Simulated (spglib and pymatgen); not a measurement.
```cif
data_Eu8Pd16
_chemical_formula_sum 'Eu8 Pd16'
_space_group_name_H-M_alt 'Fd-3m :1'
_space_group_IT_number 227
_space_group_name_Hall 'F 4d 2 3 -1d'
_cell_length_a 7.77099
_cell_length_b 7.77099
_cell_length_c 7.77099
_cell_angle_alpha 90.000
_cell_angle_beta 90.000
_cell_angle_gamma 90.000
loop_
_atom_site_label
_atom_site_type_symbol
_atom_site_symmetry_multiplicity
_atom_site_Wyckoff_symbol
_atom_site_fract_x
_atom_site_fract_y
_atom_site_fract_z
_atom_site_occupancy
Eu1 Eu 8 a 0.00000 0.00000 0.00000 1
Pd1 Pd 16 d 0.62500 0.62500 0.62500 1
```

Question: Compute the powder pattern for Cu Kα radiation (λ = 1.54184 Å).

Answer: Simulated powder pattern, Cu Kα, λ = 1.54184 Å (kinematic, ideal powder, no thermal factors, no anomalous dispersion; the 30 strongest lines at most, above 1 %, up to 2θ = 90°):

```csv
2θ (°),d (Å),I/Imax (%),hkl
32.59,2.747,38,(220)
38.42,2.343,100,(311)
40.20,2.243,30,(222)
46.76,1.943,1.2,(400)
58.16,1.586,15,(422)
62.06,1.496,31,(511)+(333)
68.28,1.374,25,(440)
77.72,1.229,6.3,(620)
81.16,1.185,11,(533)
82.30,1.172,10,(622)
```

Structure: Materials Project mp-1854, relaxed with DFT. Worked out with spglib and pymatgen to 0.01 Å.
